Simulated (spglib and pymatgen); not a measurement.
```yaml
crystal:
  lattice:
    - [-1.96205, 1.96205, 5.83556]
    - [1.96205, -1.96205, 5.83556]
    - [1.96205, 1.96205, -5.83556]
  atoms:
    - { symbol: Sr, position: [0.00000, 0.00000, 0.00000] }
    - { symbol: Fe, position: [0.25000, 0.75000, 0.50000] }
    - { symbol: Fe, position: [0.75000, 0.25000, 0.50000] }
    - { symbol: As, position: [0.64900, 0.64900, 0.00000] }
    - { symbol: As, position: [0.35100, 0.35100, 0.00000] }
```

Convert this structure to an XYZ file.


```xyz
5
Lattice="-1.9620 1.9620 5.8356 1.9620 -1.9620 5.8356 1.9620 1.9620 -5.8356" Properties=species:S:1:pos:R:3 pbc="T T T"
Sr     0.0000     0.0000     0.0000
Fe     1.9620     0.0000     2.9178
Fe     0.0000     1.9620     2.9178
As     0.0000     0.0000     7.5746
As     0.0000     0.0000     4.0966
```

Structure: Materials Project mp-4488, relaxed with DFT. (spglib and pymatgen; tolerance 0.01 Å.)
